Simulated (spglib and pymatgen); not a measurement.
## Lu5Ge3 in P6₃/mcm

Space group P6₃/mcm (No. 193); a = b = 8.233 Å, c = 6.204 Å, α = β = 90.00°, γ = 120.00°

| atom | site | symmetry | x | y | z |
|---|---|---|---|---|---|
| Lu | 4d | 3.2 | 0.3333 | 0.6667 | 0.0000 |
| Lu | 6g | m2m | 0.2412 | 0.2412 | 0.2500 |
| Ge | 6g | m2m | 0.6063 | 0.6063 | 0.2500 |

In the conventional cell, repeated periodically, the Lu atom at (0.3333, 0.6667, 0.0000) of the first cell is replaced by Sc; no atom relaxes.

Task: Which space group has the crystal after this change?

Result: Trigonal, point group 32 (order 6, from 24), Pearson symbol hP16. Geometry alone; nothing is said of energy. Sites in one of the equivalent settings:

Space group P312 (No. 149); a = b = 8.2335 Å, c = 6.2039 Å, α = β = 90.00°, γ = 120.00°

```json
[
 {"atom": "Lu", "site": "1e", "symmetry": "3.2", "x": "0.6667", "y": "0.3333", "z": "0.0000"},
 {"atom": "Sc", "site": "1c", "symmetry": "3.2", "x": "0.3333", "y": "0.6667", "z": "0.0000"},
 {"atom": "Lu", "site": "1d", "symmetry": "3.2", "x": "0.3333", "y": "0.6667", "z": "0.5000"},
 {"atom": "Lu", "site": "1f", "symmetry": "3.2", "x": "0.6667", "y": "0.3333", "z": "0.5000"},
 {"atom": "Lu", "site": "6l", "symmetry": "1", "x": "0.2412", "y": "0.2412", "z": "0.2500"},
 {"atom": "Ge", "site": "6l", "symmetry": "1", "x": "0.6063", "y": "0.6063", "z": "0.2500"}
]
```

The structure is the DFT-relaxed one (GGA, GGA+U or r2SCAN) of Materials Project entry mp-1105989. Analysis: spglib and pymatgen, 0.01 Å.
